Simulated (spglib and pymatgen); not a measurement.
Cs$_{2}$KCeCl$_{6}$ in Fm-3m

Space group Fm-3m (No. 225); a = 11.564 Å, b = 11.564 Å, c = 11.564 Å, α = 90.00°, β = 90.00°, γ = 90.00°

| atom | site | symmetry | x | y | z |
|---|---|---|---|---|---|
| K | 4b | m-3m | 0.5000 | 0.5000 | 0.5000 |
| Cs | 8c | -43m | 0.2500 | 0.2500 | 0.2500 |
| Ce | 4a | m-3m | 0.0000 | 0.0000 | 0.0000 |
| Cl | 24e | 4m.m | 0.0000 | 0.0000 | 0.2378 |

Q: How many optical modes are there at Γ, of which symmetry, and which show in IR and Raman spectra?

A: Point group m-3m, 10 atoms in the primitive cell, 30 modes. Γ = A1g + Eg + T1g + 2T2g + 5T1u + T2u. Acoustic: T1u. IR active: 4T1u. Raman active: A1g + Eg + 2T2g. Silent: T1g + T2u. (Labels as in phonopy's character tables, standard setting.)

Coordinates from mp-1112872 of the Materials Project (computed, not measured). Analysis: spglib and pymatgen, 0.01 Å.
